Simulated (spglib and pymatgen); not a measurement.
## CaMg: one structure

An unreduced description of a crystal follows.

```
CaMg
1.0
    2.29898    -6.58517    -0.29135
    5.15462     1.87292    -1.65832
    2.57578    -4.67785     2.72320
Ca Mg
2 2
Direct
  0.57544   0.76452   0.93312
  0.57544   0.26452   0.31466
  0.07544   0.26452   0.29899
  0.07544   0.76452   0.94879
```

**Question.** Reduce this cell to its standard setting and name the space group.

**Answer.** Orthorhombic, point group mmm, Pearson symbol oP4; the primitive cell holds 4 atoms. Sites, in one of the equivalent choices of origin:

Space group Pmma (No. 51); a = 5.7296 Å, b = 3.5780 Å, c = 5.9944 Å, α = β = γ = 90.00°

```tsv
atom	site	symmetry	x	y	z
Ca	2f	mm2	0.2500	0.5000	0.3092
Mg	2e	mm2	0.7500	0.0000	0.1751
```

Structure: Materials Project mp-1094852, relaxed with DFT. (spglib and pymatgen; tolerance 0.01 Å.)
